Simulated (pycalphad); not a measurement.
All values are pycalphad results on the COST 507 light-alloy database (1999) (1 atm), not direct measurements. The database dates from 1999; later assessments differ in places, in temperatures and in the compounds included. Amounts are mole fractions of atoms.

Problem. Give the equilibrium state of Al-3.96Cu-3.67Mg (at.%) at 660 K.

Solution. FCC_A1, fraction 0.873, with 0.66 Cu, 1.3 Mg at.%; SPHASE, fraction 0.100, with 25.0 Cu, 25.0 Mg at.%; ALCU_THETA, fraction 0.027, with 32.8 Cu, no Mg at.%.

Problem. Give the equilibrium state of Al-3.96Cu-3.67Mg (at.%) at 860 K.

Solution. FCC_A1, fraction 0.546, with 0.81 Cu, 1.7 Mg at.%; LIQUID, fraction 0.454, with 7.7 Cu, 6.0 Mg at.%.

Database names, with the compositions (at.%) that they take in these runs: SPHASE: Al 50 Cu 25 Mg 25; ALCU_THETA: Al 67 Cu 32. FCC_A1 is fcc. An entry "none" or "no" means that the model of the phase leaves that element out.
